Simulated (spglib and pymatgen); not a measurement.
Sb₂Pd: one structure

```
Sb2Pd
1.0
    6.52129     0.00000     0.00000
    0.00000     6.52129     0.00000
    0.00000     0.00000     6.52129
Sb Pd
8 4
Direct
  0.37381   0.37381   0.37381
  0.62619   0.62619   0.62619
  0.12619   0.62619   0.87381
  0.87381   0.37381   0.12619
  0.87381   0.12619   0.62619
  0.12619   0.87381   0.37381
  0.62619   0.87381   0.12619
  0.37381   0.12619   0.87381
  0.00000   0.00000   0.00000
  0.50000   0.00000   0.50000
  0.50000   0.50000   0.00000
  0.00000   0.50000   0.50000
```

### Question
Give the reciprocal lattice vectors (with 2π) and the volume of the Brillouin zone.

### Answer
rows in 1/Å:
```
0.9635  0.0000  0.0000
0.0000  0.9635  0.0000
0.0000  0.0000  0.9635
```

Zone volume 0.8944 Å⁻³.

### Question
Reduce the Γ-centred 4×4×4 Monkhorst–Pack mesh by symmetry and time reversal: how many points are left?

### Answer
11 of 64.

### Question
Which high-symmetry points and path would a band plot use?

### Answer
Several could match; the one computed here: the path of Hinuma et al. (seekpath, lattice type cP1): Γ–X, X–M, M–Γ, Γ–R, R–X, R–M, M–X_1.

```tsv
point	k1	k2	k3
Γ	0.0000	0.0000	0.0000
X	0.0000	0.5000	0.0000
M	0.5000	0.5000	0.0000
R	0.5000	0.5000	0.5000
X_1	0.5000	0.0000	0.0000
```

Coordinates from mp-1356 of the Materials Project (computed, not measured). Analysis: spglib and pymatgen, 0.01 Å.
